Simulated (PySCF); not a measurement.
Gas-phase reaction: 3 C₄H₈ (cis-2-butene) + 4 OH ⇌ 4 C₂H₅OH + 2 C₂H₂ (acetylene)

Energies from PySCF, thermal terms from the rigid-rotor harmonic-oscillator model, ideal gas at 1 bar. The comparison is the NASA 1993 polynomial table, which mixes measured and estimated data. † marks an energy on the PBE0/def2-TZVP geometry and frequencies. Open shells (unrestricted): OH (multiplicity 2); the rest are closed-shell singlets. Spin-orbit splitting is ignored; it lowers the true energy and changes the entropy of OH. The table's entry may be an old estimate for C₄H₈ (cis-2-butene), OH (not checked at source).

M06-2X/def2-TZVP† gives ΔH°(298 K) = -626.9 kJ.

Task: What does PBE0/def2-SVP† give, and where does the table lie?

Result: PBE0/def2-SVP†: -554.5 kJ. Table: -618.6 kJ.
